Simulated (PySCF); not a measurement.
Gas-phase reaction: SiO + 2 H2O + 2 SiH4 ⇌ 3 H3SiOH

Energies from PySCF, thermal terms from the rigid-rotor harmonic-oscillator model, ideal gas at 1 bar. † marks an energy on the PBE0/def2-TZVP geometry and frequencies; other levels use their own. MP2 and CCSD(T) freeze the core. 6-31G* has spherical d functions here. All species are closed-shell singlets. H3SiOH: computed as isolated molecules; such fragments, hydroxides, amides, oligomers or adducts are transient or little studied in the gas. MP2 isn't extrapolated to the basis-set limit. CCSD(T) isn't extrapolated to the basis-set limit. Warning, large T1 diagnostic: SiO (CCSD(T)/def2-SVP†, CCSD(T)/def2-TZVPP†).

```csv
level,"ΔH°(298 K), kJ"
CCSD(T)/def2-SVP†,-292
CCSD(T)/def2-TZVPP†,-329
HF/6-31G*,-362
MP2/def2-SVP†,-309
MP2/def2-TZVPP†,(withheld)
PBE/def2-SVP,(withheld)
PBE/def2-TZVP†,(withheld)
PBE0/def2-SVP†,(withheld)
PBE0/def2-TZVP,-352
ωB97M-V/def2-TZVP†,-343
ωB97X-V/def2-TZVP†,-365
```

### Question
What belongs in the gaps?

### Answer

- MP2/def2-TZVPP†, ΔH°(298 K), kJ: -340
- PBE/def2-SVP, ΔH°(298 K), kJ: -319
- PBE/def2-TZVP†, ΔH°(298 K), kJ: -315
- PBE0/def2-SVP†, ΔH°(298 K), kJ: -346
